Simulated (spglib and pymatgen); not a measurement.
Space group P2₁ (No. 4); a = 5.476 Å, b = 5.678 Å, c = 7.999 Å, α = 90.00°, β = 90.14°, γ = 90.00°

```tsv
atom	site	symmetry	x	y	z
Na	2a	1	0.2532	0.7375	0.0010
Y	2a	1	0.7340	0.3364	0.4982
Mn	2a	1	0.2472	0.2802	0.7570
W	2a	1	0.2373	0.2696	0.2435
O	2a	1	0.5691	0.0452	0.6771
O	2a	1	0.5304	0.0787	0.3211
O	2a	1	0.9378	0.4361	0.2249
O	2a	1	0.0893	0.9652	0.2153
O	2a	1	0.1337	0.2255	0.4931
O	2a	1	0.3297	0.3090	0.0205
```

### Question
Generate every atomic position in the conventional cell.

### Answer
20 atoms, in fractional coordinates:

```csv
atom,x,y,z
Na,0.2532,0.7375,0.0010
Na,0.7468,0.2375,0.9990
Y,0.2660,0.8364,0.5018
Y,0.7340,0.3364,0.4982
Mn,0.2472,0.2802,0.7570
Mn,0.7528,0.7802,0.2430
W,0.2373,0.2696,0.2435
W,0.7627,0.7696,0.7565
O,0.4309,0.5452,0.3229
O,0.5691,0.0452,0.6771
O,0.4696,0.5787,0.6789
O,0.5304,0.0787,0.3211
O,0.0622,0.9361,0.7751
O,0.9378,0.4361,0.2249
O,0.0893,0.9652,0.2153
O,0.9107,0.4652,0.7847
O,0.1337,0.2255,0.4931
O,0.8663,0.7255,0.5069
O,0.3297,0.3090,0.0205
O,0.6703,0.8090,0.9795
```

The structure is the DFT-relaxed one (GGA, GGA+U or r2SCAN) of Materials Project entry mp-1105401. (spglib and pymatgen; tolerance 0.01 Å.)
